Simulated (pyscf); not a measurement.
7 gas-phase steps of one pattern: four-centre exchange on the singlet surface, H–H + O–Si or H–H + S–Si broken and H–O + H–Si or H–S + H–Si formed. Single points on ωB97X-D3(BJ)/def2-SVP structures (PySCF, gas phase). Electronic energies in kcal/mol, from the separated reactants; ΔE‡ and ΔE at ωB97M-D3(BJ)/def2-TZVP. Rows were drawn at random from the steps of this pattern with a verified saddle, stable references and no exit in the data more than 5 kcal/mol lower.

| row | step | ΔE | ΔE‡ |
|---|---|---|---|
| 1 | H₂N–Si(NH₂)(SH)–I (SMILES N[Si](N)(S)I) + H₂ (SMILES [H][H]) → H₂N–SiH(NH₂)–I (SMILES N[SiH](N)I) + H₂S (SMILES S) | +10.7 | 54.9 |
| 2 | HO–SiH₂–Si(F)(SiH₃)–SiH₃ (SMILES O[SiH2][Si](F)([SiH3])[SiH3]) + H₂ (SMILES [H][H]) → F–Si(SiH₃)(SiH₃)–SiH₃ (SMILES F[Si]([SiH3])([SiH3])[SiH3]) + H₂O (SMILES O) | +13.5 | 50.0 |
| 3 | H₃C–Al(OH)–O–Al(OH)–O–SiH₃ (SMILES [CH3][Al]([OH])[O][Al]([OH])[O][SiH3]) + H₂ (SMILES [H][H]) -> H₃C–Al(OH)–O–Al(OH)–OH (SMILES [CH3][Al]([OH])[O][Al]([OH])[OH]) + SiH₄ (SMILES [SiH4]) | +20.2 | 48.0 |
| 4 | H₂N–Si(NH₂)(OH)–Cl (SMILES N[Si](N)(O)Cl) + H₂ (SMILES [H][H]) → H₂N–SiH(NH₂)–Cl (SMILES N[SiH](N)Cl) + H₂O (SMILES O) | +23.9 | 56.3 |
| 5 | HO–Si(OH)(OH)–OH (SMILES O[Si](O)(O)O) + H₂ (SMILES [H][H]) -> HO–SiH(OH)–OH (SMILES O[SiH](O)O) + H₂O (SMILES O) | +24.7 | ? |
| 6 | HO–SiH₂–O–Si(OH)(OH)–F (SMILES O[SiH2]O[Si](O)(O)F) + H₂ (SMILES [H][H]) → HO–Si(OH)(OH)–F (SMILES O[Si](O)(O)F) + HO–SiH₃ (SMILES O[SiH3]) | +27.3 | 57.1 |
| 7 | HO–SiH₂–O–Ti(Cl)(Cl)–Cl (SMILES O[SiH2][O][Ti]([Cl])([Cl])[Cl]) + H₂ (SMILES [H][H]) → HO–Ti(Cl)(Cl)–Cl (SMILES [OH][Ti]([Cl])([Cl])[Cl]) + HO–SiH₃ (SMILES O[SiH3]) | +27.8 | 56.0 |

Task: From a straight line through the complete rows, estimate the missing barrier and say how far the line can be trusted.

Result: Over the 6 complete rows the means are +20.6 (ΔE) and 53.7 (ΔE‡); least squares gives b = 0.25 and a = 48.6 kcal/mol, with residuals of 3.0 kcal/mol (root mean square; largest 5.7, row 3). For row 5: 48.6 + 0.25 × (+24.7) = 54.8 kcal/mol. The computed barrier is 53.4 kcal/mol, 1.4 under the line. The scatter is large against the spread of the barriers, so the line says little here. Each barrier is that of the saddle found. Elements past Kr carry the def2 core potentials, without spin-orbit coupling.
